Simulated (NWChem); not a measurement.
CH5FOSi2; SMILES F[Si@H]1C[SiH2]O1

```xyz
10

F     -0.0822    -2.0700    -0.6359
Si     0.0231    -0.8711     0.4473
C      1.3435     0.3999     0.0210
Si    -0.1564     1.5376    -0.2292
O     -1.1974     0.2581     0.2118
H     -0.0171    -1.5090     1.7840
H      2.0263     0.6821     0.8368
H      1.9327     0.1669    -0.8789
H     -0.4059     2.0069    -1.6208
H     -0.2617     2.6795     0.7222
```
Atoms are numbered in this order, from 1.

All runs: NWChem. Geometry: optimised at PBE0/def2-SVP. Level: PBE0/def2-SVP with SMD (1 M gas to 1 M solution), gas-phase geometry. Reactions with the solvent are ignored.

For solvent water:

- solvation free energy (kcal/mol): -1.4
- cavity-dispersion-structure term (kcal/mol): 3.3
- dipole in solution (D): 3.16

Question: What are these values for solvent toluene?

Answer: 
| Quantity | Result |
|---|---|
| solvation free energy (kcal/mol) | -2.5 |
| cavity-dispersion-structure term (kcal/mol) | -0.7 |
| dipole in solution (D) | 2.72 |
